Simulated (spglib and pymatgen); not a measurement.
An unreduced description of a crystal follows.

```
CELL_PARAMETERS angstrom
      5.96968     5.96968     0.00000
     11.93936     0.00000     0.00000
      0.00000     5.96968    -5.96968
ATOMIC_POSITIONS crystal
  Fe 0.72044 0.15726 0.17009
  Fe 0.42372 0.12980 0.31845
  Fe 0.22044 0.65726 0.17009
  Fe 0.72044 0.15726 0.67009
  Fe 0.42372 0.48144 0.31845
  Fe 0.72044 0.48144 0.02173
  Fe 0.22044 0.15726 0.67009
  Fe 0.22044 0.15726 0.17009
  Fe 0.24004 0.27736 0.91029
  Fe 0.72044 0.03716 0.42989
  Fe 0.72044 0.03716 0.91029
  Fe 0.20084 0.79696 0.42989
  Fe 0.72044 0.83308 0.02173
  Fe 0.01716 0.83308 0.02173
  Fe 0.72044 0.65726 0.17009
  Fe 0.72044 0.48144 0.31845
  Fe 0.72044 0.83308 0.31845
  Fe 0.72044 0.27736 0.42989
  Fe 0.22044 0.65726 0.67009
  Fe 0.20084 0.03716 0.42989
  Fe 0.01716 0.18472 0.02173
  Fe 0.24004 0.51756 0.91029
  Fe 0.72044 0.27736 0.91029
  Yb 0.72044 0.44583 0.67009
  Yb 0.72044 0.86869 0.67009
  Yb 0.14330 0.44583 0.67009
  Yb 0.29758 0.86869 0.67009
  Yb 0.29758 0.86869 0.09295
  Yb 0.14330 0.44583 0.24723
```

Q: Find the space group, the conventional cell and the occupied Wyckoff positions.

A: Cubic, point group m-3m, Pearson symbol cF116; the primitive cell holds 29 atoms. Sites, in one of the equivalent choices of origin:

Space group Fm-3m (No. 225); a = b = c = 11.939 Å, α = β = γ = 90.00°

```json
[
 {"atom": "Yb", "site": "24e", "symmetry": "4m.m", "x": "0.0000", "y": "0.0000", "z": "0.2114"},
 {"atom": "Fe", "site": "32f", "symmetry": ".3m", "x": "0.1758", "y": "0.1758", "z": "0.1758"},
 {"atom": "Fe", "site": "24d", "symmetry": "m.mm", "x": "0.0000", "y": "0.2500", "z": "0.2500"},
 {"atom": "Fe", "site": "32f", "symmetry": ".3m", "x": "0.3799", "y": "0.3799", "z": "0.3799"},
 {"atom": "Fe", "site": "4b", "symmetry": "m-3m", "x": "0.5000", "y": "0.5000", "z": "0.5000"}
]
```

Coordinates from mp-669649 of the Materials Project (computed, not measured). (spglib and pymatgen; tolerance 0.01 Å.)
